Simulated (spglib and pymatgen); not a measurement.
# Yb5(Ni2Sn5)2 in P4/mbm

```cif
data_Ni8Sn20Yb10
_chemical_formula_sum 'Yb10 Ni8 Sn20'
_space_group_name_H-M_alt 'P4/mbm'
_space_group_IT_number 127
_space_group_name_Hall '-P 4 2ab'
_cell_length_a 13.93300
_cell_length_b 13.93300
_cell_length_c 4.50040
_cell_angle_alpha 90.000
_cell_angle_beta 90.000
_cell_angle_gamma 90.000
loop_
_atom_site_label
_atom_site_type_symbol
_atom_site_symmetry_multiplicity
_atom_site_Wyckoff_symbol
_atom_site_fract_x
_atom_site_fract_y
_atom_site_fract_z
_atom_site_occupancy
Yb1 Yb 2 a 0.00000 0.00000 0.00000 1
Yb2 Yb 4 h 0.32075 0.17925 0.50000 1
Yb3 Yb 4 h 0.10766 0.39234 0.50000 1
Ni1 Ni 8 i 0.24600 0.03286 0.00000 1
Sn1 Sn 8 i 0.14910 0.19849 0.00000 1
Sn2 Sn 8 j 0.16366 0.00986 0.50000 1
Sn3 Sn 4 g 0.42902 0.07098 0.00000 1
```

Task: Decompose the zone-centre vibrations into irreducible representations and say which are IR or Raman active.

Result: Point group 4/mmm, 38 atoms in the primitive cell, 114 modes. Γ = 9A1g + 9A2g + 9B1g + 9B2g + 9Eg + 4A1u + 7A2u + 6B1u + 3B2u + 20Eu. Acoustic: A2u + Eu. IR active: 6A2u + 19Eu. Raman active: 9A1g + 9B1g + 9B2g + 9Eg. Silent: 9A2g + 4A1u + 6B1u + 3B2u. (Labels as in phonopy's character tables, standard setting.)

The structure is the DFT-relaxed one (GGA, GGA+U or r2SCAN) of Materials Project entry mp-1198689. Analysis: spglib and pymatgen, 0.01 Å.
